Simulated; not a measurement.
# A thicker film of NaMgF3 (001), MgF2 faces from two thinner ones

In a field along its normal an insulating film takes a dipole p. Written as a length, p/(ε₀AE), it should grow by 1 − 1/ε for each ångström added.

Set-up. Plane waves with PAW datasets (the program's set soft_2), PBEsol; perovskite films relaxed at a bulk in-plane lattice constant near the measured one, then held in weak fields of both signs with a dipole correction (A is the cell's area, E the outer field).

| run | distance between the outer atoms (Å) | p/(ε₀AE) (Å) |
| --- | --- | --- |
| 2 units | 7.944 | 5.321 |
| 3 units | 11.865 | 7.246 |
| 5 units | 19.703 | ? |

**Question.** What value belongs in the row marked “?”, and how far can the other rows tell?

Two rows fix a line: slope = (7.246 − 5.321) / (11.865 − 7.944) = 0.4909, intercept 1.4214. That slope means ε = 1/(1 − 0.4909) = 1.96. At 19.703 it gives 0.4909 × 19.703 + 1.4214 = 11.094 Å, beyond the rows fitted. Rounding of the rows alone allows about ±0.004 Å there; two rows can't show whether the line holds.

The run itself gives 11.097 Å: a miss of +0.003 Å, or 0.0 % of the value. The length is met to within 1 %, though ε is more sensitive than the length: the two thickest films give ε = 1.97.

**Limits.** This is the electronic response alone. A unit is one step of the cut along the normal (a plane, a pair of planes or a cell), and the layers relax along it, away from their bulk spacing where the functional's lattice constant differs from the one held.

Measured cost of this study's runs, whether or not they are used above (PBEsol, k-mesh 8×8×1, cutoff 420 eV), all on 4 threads of Arm Neoverse V2, shared host:

| run | formula | atoms | runs | wall time |
| --- | --- | --- | --- | --- |
| relaxation of atoms | Na2Mg3F8 | 13 | 3 | 29 to 66 s each |
| SCF | Na2Mg3F8 | 13 | 2 | 12 to 13 s each |
| relaxation of atoms | Na3Mg4F11 | 18 | 1 | 2 min |
| SCF | Na3Mg4F11 | 18 | 2 | 21 s each |
| relaxation of atoms and DOS | Na5Mg6F17 | 28 | 1 | 4.7 min |
| SCF | Na5Mg6F17 | 28 | 2 | 53 to 56 s each |
| relaxation of atoms | Na5Mg6F17 | 28 | 2 | 2.3 to 2.4 min each |
